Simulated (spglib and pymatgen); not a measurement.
```
CELL_PARAMETERS angstrom
      9.97699     0.00000     0.00000
     -4.98850     8.64033     0.00000
      0.00000     0.00000     6.17650
ATOMIC_POSITIONS crystal
  Ce 0.33333 0.66667 0.06807
  Ce 0.66667 0.33333 0.56807
  Ce 0.74116 0.87058 0.25384
  Ce 0.87058 0.74116 0.75384
  Ce 0.12942 0.87058 0.25384
  Ce 0.25884 0.12942 0.75384
  Ce 0.12942 0.25884 0.25384
  Ce 0.87058 0.12942 0.75384
  Ce 0.92618 0.46309 0.03575
  Ce 0.46309 0.92618 0.53575
  Ce 0.53691 0.46309 0.03575
  Ce 0.07382 0.53691 0.53575
  Ce 0.53691 0.07382 0.03575
  Ce 0.46309 0.53691 0.53575
  Pt 0.37657 0.18829 0.30196
  Pt 0.18829 0.37657 0.80196
  Pt 0.81171 0.18829 0.30196
  Pt 0.62343 0.81171 0.80196
  Pt 0.81171 0.62343 0.30196
  Pt 0.18829 0.81171 0.80196
```

Question: Give the reciprocal lattice vectors (with 2π) and the volume of the Brillouin zone.

Answer: rows in 1/Å:
```
0.6298  0.3636  0.0000
0.0000  0.7272  0.0000
0.0000  0.0000  1.0173
```

Zone volume 0.4659 Å⁻³.

Question: How many irreducible k-points remain of a Γ-centred 4×4×6 mesh, with time reversal?

Answer: 16 of 96.

The structure is the DFT-relaxed one (GGA, GGA+U or r2SCAN) of Materials Project entry mp-1182329. (spglib and pymatgen; tolerance 0.01 Å.)
